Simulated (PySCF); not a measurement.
Gas-phase reaction: 2 SiHF + i-Si₄H₁₀ + 5 F₂ → 6 SiH₂F₂

Energies from PySCF, thermal terms from the rigid-rotor harmonic-oscillator model, ideal gas at 1 bar. † marks an energy on the PBE0/def2-TZVP geometry and frequencies; other levels use their own. MP2 and CCSD(T) freeze the core. 6-31G* has spherical d functions here. All species are closed-shell singlets. SiHF: computed as isolated molecules; such fragments, hydroxides, amides, oligomers or adducts are transient or little studied in the gas. MP2 isn't extrapolated to the basis-set limit; its ΔH°(298 K) is -4394.1 kJ in def2-SVP and -4657.9 kJ in def2-TZVPP. CCSD(T) isn't extrapolated to the basis-set limit. The harmonic model lacks anharmonicity and excited electronic states, which grow with temperature; levels with a mode under 35 cm⁻¹ are left out. Internal rotation in i-Si₄H₁₀ is treated as a harmonic vibration of one conformer, which makes the entropy rough.

ΔH° and ΔS° at 298 K: CCSD(T)/def2-SVP† -4159 kJ, -322 J/K; HF/6-31G* -4612 kJ, -323 J/K; HF/def2-TZVP† -4793 kJ, -322 J/K; MP2/def2-SVP† -4394 kJ, -322 J/K; ωB97X-V/def2-TZVP† -4395 kJ, -322 J/K.

### Question
With the heat capacities included, give log10 K (1 bar) at 500, 800, 1400, 1600, 2000 K from CCSD(T)/def2-SVP†, HF/6-31G*, HF/def2-TZVP†, MP2/def2-SVP†, ωB97X-V/def2-TZVP†.

### Answer
```csv
T (K),CCSD(T)/def2-SVP†,HF/6-31G*,HF/def2-TZVP†,MP2/def2-SVP†,ωB97X-V/def2-TZVP†
500,417.4,464.6,483.6,441.9,442.1
800,254.0,283.5,295.4,269.4,269.5
1400,137.3,154.0,161.0,146.1,146.1
1600,117.8,132.4,138.5,125.5,125.5
2000,90.6,102.2,107.2,96.7,96.8
```
